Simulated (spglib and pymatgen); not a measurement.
Simulated powder pattern, Co Kα, λ = 1.79026 Å (kinematic, ideal powder, no thermal factors, no anomalous dispersion; the 14 strongest lines at most, above 1 %, up to 2θ = 90°):

```json
[
 {"2θ (°)": "24.28", "I/Imax (%)": "20"},
 {"2θ (°)": "30.99", "I/Imax (%)": "100"},
 {"2θ (°)": "42.72", "I/Imax (%)": "7.5"},
 {"2θ (°)": "46.03", "I/Imax (%)": "7.6"},
 {"2θ (°)": "47.13", "I/Imax (%)": "3.4"},
 {"2θ (°)": "49.74", "I/Imax (%)": "5.3"},
 {"2θ (°)": "53.71", "I/Imax (%)": "3.3"},
 {"2θ (°)": "58.85", "I/Imax (%)": "13"},
 {"2θ (°)": "64.60", "I/Imax (%)": "4.3"},
 {"2θ (°)": "70.94", "I/Imax (%)": "9.9"},
 {"2θ (°)": "80.59", "I/Imax (%)": "6.6"},
 {"2θ (°)": "80.95", "I/Imax (%)": "7.8"},
 {"2θ (°)": "81.39", "I/Imax (%)": "5.1"},
 {"2θ (°)": "87.57", "I/Imax (%)": "2.9"}
]
```

Q: Pick the candidate that matches the pattern.
A. SiO2, P3₁21 (No. 152), a = b = 4.9150 Å, c = 5.4313 Å, α = β = 90.00°, γ = 120.00°
B. SiO2, I-42d (No. 122), a = b = 4.9546 Å, c = 7.3113 Å, α = β = γ = 90.00°
C. SiO2, P6₄22 (No. 181), a = b = 5.0605 Å, c = 5.5414 Å, α = β = 90.00°, γ = 120.00°

A: A, SiO2, P3₁21 (No. 152), a = b = 4.9150 Å, c = 5.4313 Å, α = β = 90.00°, γ = 120.00°

Other candidates: SiO2, DFT-relaxed, Materials Project mp-546794; SiO2, DFT-relaxed, Materials Project mp-10851.

Structure: Materials Project mp-7000, relaxed with DFT. (spglib and pymatgen; tolerance 0.01 Å.)
